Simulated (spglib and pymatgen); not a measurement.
## NaSr3IrO6: a form to analyse

Space group R-3c, hexagonal axes (No. 167); a = b = 9.7280 Å, c = 11.6698 Å, α = β = 90.00°, γ = 120.00°

```tsv
atom	site	symmetry	x	y	z
Na	6a	32	0.0000	0.0000	0.2500
Sr	18e	.2	0.3579	0.3579	0.2500
Ir	6b	-3.	0.0000	0.0000	0.0000
O	36f	1	0.1792	0.1558	0.1002
```

### Question
Compute the powder pattern for Cu Kα radiation (λ = 1.54184 Å).

### Answer
Simulated powder pattern, Cu Kα, λ = 1.54184 Å (kinematic, ideal powder, no thermal factors, no anomalous dispersion; the 30 strongest lines at most, above 1 %, up to 2θ = 90°):

```csv
2θ (°),d (Å),I/Imax (%),hkl
18.24,4.864,22,(1 1 -2 0)
18.50,4.797,89,(0 1 -1 2)
26.09,3.415,15,(2 0 -2 2)
29.40,3.038,52,(1 1 -2 3)
31.87,2.808,100,(3 0 -3 0)
32.02,2.795,21,(1 2 -3 2)
32.48,2.757,10,(1 0 -1 4)
37.50,2.398,24,(0 2 -2 4)
39.33,2.291,7.5,(1 3 -4 1)
41.64,2.169,29,(3 1 -4 2)
42.00,2.151,34,(2 1 -3 4)
43.91,2.062,36,(2 2 -4 3)
45.80,1.981,9.4,(0 4 -4 2)
50.01,1.824,9.3,(1 3 -4 4)
50.54,1.806,25,(1 1 -2 6)
55.27,1.662,13,(1 4 -5 3)+(4 1 -5 3)
56.78,1.621,18,(3 3 -6 0)
57.17,1.611,21,(3 2 -5 4)
60.25,1.536,8.2,(4 2 -6 2)
61.00,1.519,17,(2 2 -4 6)
63.79,1.459,7.1,(0 5 -5 4)
66.60,1.404,15,(6 0 -6 0)
69.79,1.348,8.3,(3 4 -7 2)
70.05,1.343,4.6,(5 1 -6 4)
70.48,1.336,17,(1 4 -5 6)+(4 1 -5 6)
71.08,1.326,5.5,(1 2 -3 8)
75.82,1.255,6.6,(6 1 -7 2)
82.92,1.164,6.4,(2 3 -5 8)
87.72,1.113,11,(3 5 -8 4)+(7 0 -7 4)
88.13,1.108,8.3,(5 2 -7 6)+(2 5 -7 6)
```

Structure: Materials Project mp-6662, relaxed with DFT. Worked out with spglib and pymatgen to 0.01 Å.
